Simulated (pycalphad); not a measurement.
Computed with pycalphad from the COST 507 light-alloy database (1999), at 1 atm. These are 1990s assessments: newer ones move some temperatures and phases. Amounts are mole fractions of atoms.

Q: Give the equilibrium state of Zn-10.12Sn (wt.%) at 510 K.

A: 
```
T = 510.00 K, P = 101325 Pa, N = 1 mol of atoms
G = -23185 J/mol, H = 6296 J/mol, S = 57.81 J/(mol K)  (SER reference)
chemical potentials (J/mol): Zn -22842, Sn -28717
phase             fraction      x(Zn)      x(Sn)
HCP_ZN              0.9274     0.9992   0.000799
LIQUID              0.0726     0.2063     0.7937
```

Q: Give the equilibrium state of Zn-10.12Sn (wt.%) at 350 K.

A: hcp (Zn), fraction 0.941, with <0.01 Sn wt.%; bct (Sn), fraction 0.059, with 99.86 Sn wt.%.

HCP_ZN is hcp (Zn).
